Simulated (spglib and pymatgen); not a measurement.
## RbGdS2 in R-3m

Space group R-3m, hexagonal axes (No. 166); a = 4.115 Å, b = 4.115 Å, c = 22.973 Å, α = 90.00°, β = 90.00°, γ = 120.00°

| atom | site | symmetry | x | y | z |
|---|---|---|---|---|---|
| Rb | 3a | -3m | 0.0000 | 0.0000 | 0.0000 |
| Gd | 3b | -3m | 0.0000 | 0.0000 | 0.5000 |
| S | 6c | 3m | 0.0000 | 0.0000 | 0.2313 |

Question: What layers does a cut along (110) meet, and what is the surface unit cell?

Answer: Surface mesh 7.128 Å × 8.018 Å, angle 107.2°, area 54.58 Å². The stacking repeats (up to a lateral shift) every 2.058 Å. Layers (atoms within 0.1 Å grouped), per mesh:

```tsv
layer	height (Å)	atoms	gap to next (Å)
1	0.00	Rb S2 Gd	2.06
```

Coordinates from mp-7045 of the Materials Project (computed, not measured). (spglib and pymatgen; tolerance 0.01 Å.)
